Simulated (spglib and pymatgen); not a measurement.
**TbNbO₄: one structure**

Here is the system:

```
CELL_PARAMETERS angstrom
      5.38690     0.00000     0.00000
      0.00000     5.38690     0.00000
      0.00000     0.00000     5.11634
ATOMIC_POSITIONS crystal
  Tb 0.50000 0.50000 0.00000
  Tb 0.00000 0.00000 0.00000
  Nb 0.00000 0.50000 0.50000
  Nb 0.50000 0.00000 0.50000
  O  0.19053 0.69053 0.25823
  O  0.30947 0.19053 0.25823
  O  0.80947 0.30947 0.25823
  O  0.69053 0.80947 0.25823
  O  0.19053 0.30947 0.74177
  O  0.30947 0.80947 0.74177
  O  0.80947 0.69053 0.74177
  O  0.69053 0.19053 0.74177
```

Task: Determine the space group and list the independent atoms.

Result: Tetragonal, point group 4/mmm, Pearson symbol tP12; the primitive cell holds 12 atoms. Sites, in one of the equivalent choices of origin:

Space group P4/nbm, origin choice 1 (No. 125); a = 5.3869 Å, b = 5.3869 Å, c = 5.1163 Å, α = 90.00°, β = 90.00°, γ = 90.00°

| atom | site | symmetry | x | y | z |
|---|---|---|---|---|---|
| Tb | 2a | 422 | 0.0000 | 0.0000 | 0.0000 |
| Nb | 2d | -42m | 0.0000 | 0.5000 | 0.5000 |
| O | 8m | ..m | 0.3095 | 0.1905 | 0.2582 |

The structure is the DFT-relaxed one (GGA, GGA+U or r2SCAN) of Materials Project entry mp-780033. By spglib and pymatgen, symprec 0.01 Å.
